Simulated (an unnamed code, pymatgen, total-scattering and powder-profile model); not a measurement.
# Polymorphs of BaTi3Ni by powder diffraction

The pattern is calculated, not measured: kinematic powder X-ray diffraction, neutral independent atoms without anomalous dispersion, Lorentz-polarisation factor of an unpolarised beam without monochromator (pymatgen; no thermal factor).

Reference patterns for Co Kα1 X-rays, λ = 1.78896 Å (the strongest 22 lines at most, each phase's strongest in the range = 100):

A. BaTi3Ni: I4mm, a = 4.258 Å, c = 11.901 Å, 10 atoms in the cell, 5.23 g/cm³.

d 5.951 Å (8.5, 002), d 4.009 Å (12, 101), d 3.011 Å (27, 110), d 2.975 Å (8.9, 004), d 2.902 Å (86, 103), d 2.686 Å (100, 112), d 2.129 Å (50, 200), d 2.116 Å (3.8, 114), d 2.078 Å (42, 105), d 2.004 Å (2.5, 202), d 1.880 Å (3.3, 211), d 1.731 Å (6.7, 204), d 1.717 Å (34, 213), d 1.656 Å (15, 116), d 1.579 Å (2.7, 107), d 1.505 Å (16, 220), d 1.488 Å (6.4, 008), d 1.487 Å (28, 215)

B. BaTi3Ni: I-4m2, a = 4.470 Å, c = 11.561 Å, 10 atoms in the cell, 4.88 g/cm³.

| 2θ (°) | d (Å) | I | hkl |
| --- | --- | --- | --- |
| 24.78 | 4.1691 | 29.8 | 101 |
| 32.88 | 3.1607 | 15.8 | 110 |
| 35.69 | 2.9187 | 100.0 | 103 |
| 36.06 | 2.8902 | 14.5 | 004 |
| 37.63 | 2.7732 | 75.4 | 112 |
| 47.19 | 2.2349 | 51.3 | 200 |
| 51.64 | 2.0537 | 10.0 | 105 |
| 54.02 | 1.9698 | 8.1 | 211 |
| 60.54 | 1.7745 | 42.3 | 213 |
| 60.79 | 1.7680 | 13.0 | 204 |
| 65.87 | 1.6452 | 34.8 | 116 |
| 68.94 | 1.5803 | 16.1 | 220 |
| 72.53 | 1.5122 | 7.6 | 215 |
| 75.61 | 1.4593 | 2.5 | 206 |
| 76.48 | 1.4451 | 3.4 | 008 |
| 78.52 | 1.4135 | 2.7 | 310 |

All phases are invented structures, not known compounds.

Simulated profile: kinematic lines, pseudo-Voigt shape with a Gaussian part from the instrument and a Lorentzian part 0.9λ/(D cos θ) + 4ε tan θ from the sample; no absorption or asymmetry.

The scan: Cu Kα1 X-rays, λ = 1.5406 Å; 10° to 75° in steps of 0.01°; instrument width H² = U tan²θ + V tan θ + W with U = 0.0135, V = -0.00268, W = 0.00831 deg²; strongest peak 10000 counts, Poisson noise, background 2 % of it at low angle. Picked peaks:

```
2θ (°)  height
15.327     1.4
21.295    33.3
28.214    16.3
30.607   100.0
30.913    15.2
32.256    73.3
40.325    45.5
42.335     1.8
44.053     8.1
46.040     6.7
47.127     1.3
51.457    31.4
51.656    10.8
55.843    23.6
58.349    10.8
59.623     0.7
61.245     4.7
62.847     1.0
63.721     1.6
64.428     2.0
66.038     1.5
67.326     5.4
68.251     8.7
74.442     0.6
```

**Question.** Which of the listed phases is the sample?

B (BaTi3Ni, I-4m2): its lines 101 (d = 4.169 Å) at 21.30°, 112 (d = 2.773 Å) at 32.26°, 200 (d = 2.235 Å) at 40.32° and 116 (d = 1.645 Å) at 55.84° stand free of the others.

The sample is form B alone (microstrain 0.0005).

Measured cost of this study's runs, whether or not they are used above (BaTi3Ni), all on 4 threads of Arm Neoverse V2, shared host:

| program | run | level | atoms | k-mesh | cutoff | runs | wall time |
| --- | --- | --- | --- | --- | --- | --- | --- |
| pymatgen | X-ray powder pattern | – | – | – | – | 2 | 0.91 to 0.92 s each |
| unnamed code | cell relaxation | PBE, spin-polarised | 5 | 9×9×9 | 420 eV | 1 | 5 min |
| unnamed code | cell relaxation | PBE, spin-polarised | 5 | 8×8×8 | 420 eV | 1 | 2.6 min |

[Logs are printed without paths, hosts, clocks, repeated set-up lines and the standing remarks that a program may print on its own settings, such as how far it seeks lower states.]

[A formula made up here can match a known compound.]
